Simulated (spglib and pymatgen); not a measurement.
```cif
data_Al24Os8Pr6
_chemical_formula_sum 'Pr6 Al24 Os8'
_space_group_name_H-M_alt 'P63/mmc'
_space_group_IT_number 194
_space_group_name_Hall '-P 6c 2c'
_cell_length_a 8.87931
_cell_length_b 8.87931
_cell_length_c 9.68622
_cell_angle_alpha 90.000
_cell_angle_beta 90.000
_cell_angle_gamma 120.000
loop_
_atom_site_label
_atom_site_type_symbol
_atom_site_symmetry_multiplicity
_atom_site_Wyckoff_symbol
_atom_site_fract_x
_atom_site_fract_y
_atom_site_fract_z
_atom_site_occupancy
Pr1 Pr 6 h 0.19277 0.38554 0.25000 1
Al1 Al 4 f 0.33333 0.66667 0.00451 1
Al2 Al 12 k 0.32663 0.16331 0.07301 1
Al3 Al 6 h 0.56284 0.12568 0.25000 1
Al4 Al 2 b 0.00000 0.00000 0.25000 1
Os1 Os 6 g 0.50000 0.50000 0.50000 1
Os2 Os 2 a 0.00000 0.00000 0.00000 1
```

**Question.** Which lines does a powder of this crystal give with Cu Kα radiation (λ = 1.54184 Å)?

**Answer.** Simulated powder pattern, Cu Kα, λ = 1.54184 Å (kinematic, ideal powder, no thermal factors, no anomalous dispersion; the 30 strongest lines at most, above 1 %, up to 2θ = 90°):

```csv
2θ (°),I/Imax (%),hkl
14.71,9.3,(1 0 -1 1)
18.32,11,(0002)
23.13,38,(2 0 -2 0)
24.92,18,(2 0 -2 1)
29.67,100,(2 0 -2 2)
30.02,4.4,(1 0 -1 3)
30.76,6.2,(2 1 -3 0)
36.04,10,(2 1 -3 2)
36.25,9.6,(3 0 -3 1)
36.33,21,(2 0 -2 3)
37.13,24,(0004)
40.64,55,(2 2 -4 0)
44.20,21,(2 0 -2 4)
44.92,18,(2 2 -4 2)
45.17,4.5,(3 0 -3 3)
47.28,6.8,(4 0 -4 0)
51.12,21,(4 0 -4 2)
52.74,3.7,(3 2 -5 1)
56.21,31,(2 2 -4 4)
61.60,8.8,(4 0 -4 4)
62.39,17,(2 0 -2 6)
64.08,5.4,(4 2 -6 0)
67.26,20,(4 2 -6 2)
73.96,6.6,(6 0 -6 0)
76.44,9.1,(4 2 -6 4)
76.96,7.2,(6 0 -6 2)
77.16,8.7,(4 0 -4 6)
83.75,4.1,(2 0 -2 8)
85.78,6.2,(6 0 -6 4)
87.99,4.3,(4 4 -8 0)
```

Coordinates from mp-1209374 of the Materials Project (computed, not measured). Worked out with spglib and pymatgen to 0.01 Å.
